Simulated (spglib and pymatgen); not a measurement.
```
CELL_PARAMETERS angstrom
     10.21682     0.00000     0.00000
     -5.10841     8.84803     0.00000
      0.00000     0.00000     5.93517
ATOMIC_POSITIONS crystal
  La 0.13759 0.39071 0.74958
  La 0.74688 0.13759 0.24958
  La 0.60929 0.74688 0.74958
  La 0.86241 0.60929 0.24958
  La 0.25312 0.86241 0.74958
  La 0.39071 0.25312 0.24958
  Be 0.33333 0.66667 0.16233
  Be 0.66667 0.33333 0.66233
  Al 0.00000 0.00000 0.51016
  Al 0.00000 0.00000 0.01016
  S  0.07564 0.21685 0.26644
  S  0.85879 0.07564 0.76644
  S  0.78315 0.85879 0.26644
  S  0.92436 0.78315 0.76644
  S  0.14121 0.92436 0.26644
  S  0.21685 0.14121 0.76644
  S  0.40669 0.51972 0.03418
  S  0.88697 0.40669 0.53418
  S  0.48028 0.88697 0.03418
  S  0.59331 0.48028 0.53418
  S  0.11303 0.59331 0.03418
  S  0.51972 0.11303 0.53418
  S  0.33333 0.66667 0.51590
  S  0.66667 0.33333 0.01590
```

**Question.** Compute the reciprocal basis b1, b2, b3 (a_i·b_j = 2π δ_ij).

**Answer.** rows in 1/Å:
```
0.6150  0.3551  0.0000
0.0000  0.7101  0.0000
0.0000  0.0000  1.0586
```

Zone volume 0.4623 Å⁻³.

**Question.** How many irreducible k-points remain of a Γ-centred 3×3×4 mesh, with time reversal?

**Answer.** 9 of 36.

The structure is the DFT-relaxed one (GGA, GGA+U or r2SCAN) of Materials Project entry mp-1192025. Analysis: spglib and pymatgen, 0.01 Å.
